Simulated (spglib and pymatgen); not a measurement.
The cell below is in an arbitrary setting: basis, origin, orientation and order of atoms are not standard.

```yaml
crystal:
  lattice:
    - [1.75088, -6.46063, -4.84404]
    - [5.87401, 5.52443, 1.80190]
    - [6.22482, -2.07735, 5.02059]
  atoms:
    - { symbol: Br, position: [0.56066, 0.45388, 0.33547] }
    - { symbol: Br, position: [0.10314, 0.99636, 0.79299] }
    - { symbol: Br, position: [0.10314, 0.45388, 0.79299] }
    - { symbol: Br, position: [0.56066, 0.45388, 0.79299] }
    - { symbol: Br, position: [0.56066, 0.91140, 0.33547] }
    - { symbol: Br, position: [0.10314, 0.45388, 0.33547] }
    - { symbol: Cs, position: [0.58190, 0.95388, 0.81423] }
    - { symbol: Cs, position: [0.08190, 0.95388, 0.31423] }
    - { symbol: In, position: [0.83190, 0.45388, 0.06423] }
    - { symbol: Sc, position: [0.33190, 0.45388, 0.56423] }
```

Problem. Find the space group, the conventional cell and the occupied Wyckoff positions.

Solution. Cubic, point group m-3m, Pearson symbol cF40; the primitive cell holds 10 atoms. Sites, in one of the equivalent choices of origin:

Space group Fm-3m (No. 225); a = b = c = 11.685 Å, α = β = γ = 90.00°

| atom | site | symmetry | x | y | z |
|---|---|---|---|---|---|
| Cs | 8c | -43m | 0.2500 | 0.2500 | 0.2500 |
| Sc | 4a | m-3m | 0.0000 | 0.0000 | 0.0000 |
| In | 4b | m-3m | 0.5000 | 0.5000 | 0.5000 |
| Br | 24e | 4m.m | 0.0000 | 0.0000 | 0.2288 |

The structure is the DFT-relaxed one (GGA, GGA+U or r2SCAN) of Materials Project entry mp-1113520. By spglib and pymatgen, symprec 0.01 Å.
